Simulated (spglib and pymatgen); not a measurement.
Lu$_{2}$Te$_{4}$O$_{11}$: a form to analyse

Input:

```xyz
34
Lattice="6.1071 -2.5190 0.0000 6.1071 2.5190 0.0000 -4.3382 0.0000 15.3104" Properties=species:S:1:pos:R:3 pbc="T T T"
Lu     5.2409     1.2615     8.2079
Lu     2.6350    -1.2615     7.1025
Lu     0.4659     1.2615    14.7577
Lu     7.4100    -1.2615     0.5527
Te     3.8552     1.0988    13.3874
Te     4.0208    -1.0988     1.9230
Te     1.8517     1.0988     9.5782
Te     6.0243    -1.0988     5.7322
Te     4.5819    -1.0958    10.6805
Te     3.2941     1.0958     4.6299
Te     1.1250    -1.0958    12.2851
Te     6.7510     1.0958     3.0253
O     -0.6921    -0.3109    13.3828
O      8.5680     0.3109     1.9276
O      6.3989    -0.3109     9.5828
O      1.4770     0.3109     5.7276
O      4.5297    -0.2464    14.5158
O      3.3463     0.2464     0.7946
O      1.1772    -0.2464     8.4498
O      6.6988     0.2464     6.8606
O      2.8097     2.0026    14.6459
O      5.0662    -2.0026     0.6645
O      2.8971     2.0026     8.3197
O      4.9788    -2.0026     6.9907
O      1.8854    -0.3738    13.8819
O      5.9906     0.3738     1.4285
O      3.8215    -0.3738     9.0837
O      4.0545     0.3738     6.2267
O      6.7962    -0.2978    12.7888
O      1.0798     0.2978     2.5216
O     -1.0893    -0.2978    10.1768
O      8.9653     0.2978     5.1336
O      2.8534    -1.7608    11.4828
O      5.0225     1.7608     3.8276
```

Problem. Determine the space group and list the independent atoms.

Solution. Monoclinic, point group 2/m, Pearson symbol mS68; the primitive cell holds 34 atoms. Sites, in one of the equivalent choices of origin:

Space group C2/c (No. 15); a = 12.2141 Å, b = 5.0381 Å, c = 15.9132 Å, α = 90.00°, β = 105.82°, γ = 90.00°

```tsv
atom	site	symmetry	x	y	z
Lu	8f	1	0.1195	0.2496	0.5361
Te	8f	1	0.3738	0.2181	0.1256
Te	8f	1	0.1229	0.2825	0.1976
O	8f	1	0.2462	0.4383	0.1259
O	8f	1	0.2924	0.0489	0.5519
O	8f	1	0.4302	0.3975	0.0434
O	8f	1	0.0236	0.4258	0.0933
O	8f	1	0.1469	0.0591	0.6647
O	4e	2	0.0000	0.1505	0.2500
```

Structure: Materials Project mp-542676, relaxed with DFT. By spglib and pymatgen, symprec 0.01 Å.
